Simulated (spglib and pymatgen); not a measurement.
This cell was written in a non-standard basis with a shifted origin.

```
YVO4
1.0
    0.05777     0.31799     6.72032
    4.67487     1.09855     4.71232
   -1.53874     4.96263    11.31876
O V Y
8 2 2
Direct
  0.68705   0.90760   0.46285
  0.03061   0.34480   0.41151
  0.02375   0.76722   0.11469
  0.11965   0.25576   0.82247
  0.93471   0.85626   0.70373
  0.36731   0.20442   0.06335
  0.09801   0.49664   0.55189
  0.95635   0.61538   0.97431
  0.65218   0.43101   0.88810
  0.40218   0.68101   0.63810
  0.15218   0.93101   0.38810
  0.90218   0.18101   0.13810
```

Task: Find the space group, the conventional cell and the occupied Wyckoff positions.

Result: Tetragonal, point group 4/m, Pearson symbol tI24; the primitive cell holds 12 atoms. Sites, in one of the equivalent choices of origin:

Space group I4₁/a, origin choice 1 (No. 88); a = b = 5.0950 Å, c = 11.3644 Å, α = β = γ = 90.00°

```csv
atom,site,symmetry,x,y,z
Y,4b,-4..,0.0000,0.0000,0.5000
V,4a,-4..,0.0000,0.0000,0.0000
O,16f,1,0.2557,0.1461,0.0805
```

The structure is the DFT-relaxed one (GGA, GGA+U or r2SCAN) of Materials Project entry mp-1102526. (spglib and pymatgen; tolerance 0.01 Å.)
